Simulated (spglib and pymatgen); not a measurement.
**TmGePd$_{2}$ in Pnma**

Space group Pnma (No. 62); a = 7.2540 Å, b = 7.0781 Å, c = 5.5324 Å, α = β = γ = 90.00°

```tsv
atom	site	symmetry	x	y	z
Tm	4c	.m.	0.0268	0.2500	0.8546
Ge	4c	.m.	0.3802	0.2500	0.1428
Pd	8d	1	0.1841	0.0512	0.4143
```

**Question.** Do the factor-group analysis of the Γ-point phonons.

**Answer.** Point group mmm, 16 atoms in the primitive cell, 48 modes. Γ = 7Ag + 5B1g + 7B2g + 5B3g + 5Au + 7B1u + 5B2u + 7B3u. Acoustic: B1u + B2u + B3u. IR active: 6B1u + 4B2u + 6B3u. Raman active: 7Ag + 5B1g + 7B2g + 5B3g. Silent: 5Au. (Labels as in phonopy's character tables, standard setting.)

The structure is the DFT-relaxed one (GGA, GGA+U or r2SCAN) of Materials Project entry mp-1189166. By spglib and pymatgen, symprec 0.01 Å.
